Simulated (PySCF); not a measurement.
Gas-phase reaction: Ge2O2 + 3 F2 → 2 GeF3 + O2

Computed with PySCF and rigid-rotor harmonic-oscillator thermochemistry at 1 bar. † marks an energy on the PBE0/def2-TZVP geometry and frequencies; other levels use their own. CCSD(T) freezes the core. Open shells (unrestricted): GeF3 (multiplicity 2), O2 (multiplicity 3); the rest are closed-shell singlets. Ge: all electrons, no relativistic terms. Ge2O2, GeF3: computed as isolated molecules; such fragments, hydroxides, amides, oligomers or adducts are transient or little studied in the gas. CCSD(T) isn't extrapolated to the basis-set limit.

CCSD(T)/def2-TZVPP† gives ΔH°(298 K) = -1227 kJ.

### Question
What do PBE/def2-TZVP†, PBE/def2-SVP, PBE0/def2-QZVP† give?

### Answer
PBE/def2-TZVP†: -1185 kJ; PBE/def2-SVP: -1180 kJ; PBE0/def2-QZVP†: -1276 kJ. For scale, ΔH°(298 K) is -1227 kJ at this level, -1228 kJ at ωB97M-V/def2-TZVP†, and runs from -1540 to -694 kJ over the 20 levels computed.
